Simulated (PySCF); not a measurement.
Gas-phase reaction: 2 C3H8 ⇌ 2 C3H7 (n-propyl) + H2

Computed with PySCF (xtb for GFN2) and rigid-rotor harmonic-oscillator thermochemistry at 1 bar. Table values come from the NASA 1993 polynomials. Open shells (unrestricted): C3H7 (n-propyl) (multiplicity 2); the rest are closed-shell singlets. GFN2 has no spin-polarisation term. The table's entry may be an old estimate for C3H7 (n-propyl) (not checked at source). Warning, point group unlike the PBE0 one: C3H7 (n-propyl) (GFN2-xTB).

PBE0/def2-TZVP gives ΔH°(298 K) = 398.9 kJ.

### Question
What does GFN2-xTB give, and where does the table lie?

### Answer
GFN2-xTB: 526.9 kJ. Table: 410.4 kJ.
